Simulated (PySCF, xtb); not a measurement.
Se(Me)(NH2) (CH₅NSe), SMILES [Se](N)C.

GFN2-xTB in xtb at its own geometry gives an orbital gap of 4.18 eV and a dipole moment of 3.31 D.

Coordinates come from a PBE-D3(BJ)/def2-SVP optimisation. One conformer was computed; it need not be the lowest.

Question: What does HF/def2-TZVPD (PySCF) give? (An estimate is asked for; the answer gives what the named calculation found.)

Answer: gap 10.40 eV (levels -8.96 and 1.44 eV), dipole 2.62 D.
